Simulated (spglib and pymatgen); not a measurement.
An unreduced description of a crystal follows.

```yaml
crystal:
  lattice:
    - [1.78908, -2.06633, -11.90884]
    - [-3.45996, -0.87662, 12.16846]
    - [-5.62135, -1.02530, -3.42735]
  atoms:
    - { symbol: C, position: [0.66396, 0.89082, 0.89336] }
    - { symbol: C, position: [0.53002, 0.79320, 0.49098] }
    - { symbol: C, position: [0.10266, 0.82952, 0.45466] }
    - { symbol: C, position: [0.50111, 0.49895, 0.78523] }
    - { symbol: C, position: [0.18159, 0.67943, 0.10475] }
    - { symbol: C, position: [0.69287, 0.18507, 0.59911] }
    - { symbol: C, position: [0.09132, 0.85450, 0.92968] }
    - { symbol: C, position: [0.01239, 0.00459, 0.27959] }
    - { symbol: Tb, position: [0.48626, 0.36872, 0.41546] }
    - { symbol: Tb, position: [0.65796, 0.04042, 0.24376] }
    - { symbol: Tb, position: [0.70772, 0.31530, 0.96888] }
    - { symbol: Tb, position: [0.53602, 0.64360, 0.14058] }
    - { symbol: W, position: [0.72090, 0.07696, 0.70722] }
    - { symbol: W, position: [0.52892, 0.38498, 0.89920] }
    - { symbol: W, position: [0.47308, 0.60706, 0.67712] }
    - { symbol: W, position: [0.66506, 0.29904, 0.48514] }
```

Q: Find the space group, the conventional cell and the occupied Wyckoff positions.

A: Orthorhombic, point group mmm, Pearson symbol oP16; the primitive cell holds 16 atoms. Sites, in one of the equivalent choices of origin:

Space group Pnma (No. 62); a = 5.7339 Å, b = 3.3941 Å, c = 10.7895 Å, α = β = γ = 90.00°

```tsv
atom	site	symmetry	x	y	z
Tb	4c	.m.	0.0858	0.2500	0.1374
W	4c	.m.	0.0960	0.7500	0.3890
C	4c	.m.	0.1598	0.2500	0.7528
C	4c	.m.	0.2193	0.2500	0.4818
```

Coordinates from mp-1190096 of the Materials Project (computed, not measured). By spglib and pymatgen, symprec 0.01 Å.
